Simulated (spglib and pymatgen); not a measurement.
# LaTl3: a form to analyse

LaTl3 is taken in the cubic space group Pm-3m (No. 221), the Cu3Au type structure, Pearson symbol cP4. Lattice parameters: a = b = c = 4.8619 Å, α = β = γ = 90.00°. La on 1a has 12 Tl at 3.438 Å and 6 La at 4.862 Å. Tl on 3c has 8 Tl at 3.438 Å and 4 La at 3.438 Å (cuboctahedral). (Neighbours: up to the widest gap in distance over summed covalent radii, below 1.35, at either atom.)

**Question.** List the strongest reflections for Cu Kα radiation (λ = 1.54184 Å).

**Answer.** Simulated powder pattern, Cu Kα, λ = 1.54184 Å (kinematic, ideal powder, no thermal factors, no anomalous dispersion; the 30 strongest lines at most, above 1 %, up to 2θ = 90°):

```tsv
2θ (°)	I/Imax (%)	hkl
18.25	2.2	(100)
25.92	2.1	(110)
31.88	100	(111)
36.98	51	(200)
41.53	1.3	(210)
45.71	1.0	(211)
53.29	36	(220)
63.46	43	(311)
66.63	12	(222)
78.73	5.9	(400)
87.44	19	(331)
```

Structure: Materials Project mp-2001, relaxed with DFT. (spglib and pymatgen; tolerance 0.01 Å.)
